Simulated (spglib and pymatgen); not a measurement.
## K2TcI6 structure problem

Space group P2₁/c (No. 14); a = 7.9503 Å, b = 8.1640 Å, c = 13.7452 Å, α = γ = 90.00°, β = 125.04°

```csv
atom,site,symmetry,x,y,z
K,4e,1,0.7293,0.0697,0.2490
Tc,2a,-1,0.0000,0.0000,0.0000
I,4e,1,0.3180,0.8079,0.0373
I,4e,1,0.1683,0.9982,0.2393
I,4e,1,0.2207,0.2207,0.5316
```

Question: Treat the ions as point charges K +1, Tc +4, I -1: what are the Madelung potentials and the lattice sum per formula unit?

Answer: Ewald energy -84.49 eV per K2TcI6 (-8152 kJ/mol). Potentials: K (4e) -7.14 V, Tc (2a) -25.29 V, I (4e at 0.318, 0.808, 0.037) 8.97 V, I (4e at 0.168, 0.998, 0.239) 8.89 V, I (4e at 0.221, 0.221, 0.532) 8.90 V (zero of potential: the cell average). This is the point-charge term alone, without repulsion, polarisation or covalency.

Structure: Materials Project mp-573568, relaxed with DFT. By spglib and pymatgen, symprec 0.01 Å.
